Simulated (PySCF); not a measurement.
Gas-phase reaction: 2 SnHCl₃ = SnCl₂ + 2 Cl + SnH₂Cl₂

Energies from PySCF, thermal terms from the rigid-rotor harmonic-oscillator model, ideal gas at 1 bar. † marks an energy on the PBE0/def2-TZVP geometry and frequencies. MP2 and CCSD(T) freeze the core. Open shells (unrestricted): Cl (multiplicity 2); the rest are closed-shell singlets. Spin-orbit splitting is ignored; it lowers the true energy and changes the entropy of Cl. B3LYP is the form with VWN-RPA correlation. Sn: scalar-relativistic def2 core potential, no spin-orbit coupling. SnHCl₃, SnH₂Cl₂: computed as isolated molecules; such fragments, hydroxides, amides, oligomers or adducts are transient or little studied in the gas. MP2 isn't extrapolated to the basis-set limit. CCSD(T) isn't extrapolated to the basis-set limit.

```tsv
level	ΔH°(298 K), kJ
B3LYP/def2-TZVP†	___
BLYP/def2-TZVP†	___
CCSD(T)/def2-TZVPP†	521
M06-2X/def2-TZVP†	___
MP2/def2-TZVPP†	552
PBE0/def2-QZVP†	532
ωB97M-V/def2-TZVP†	546
```

### Question
Complete the blanks.

### Answer

- B3LYP/def2-TZVP†, ΔH°(298 K), kJ: 479
- BLYP/def2-TZVP†, ΔH°(298 K), kJ: 460
- M06-2X/def2-TZVP†, ΔH°(298 K), kJ: 562
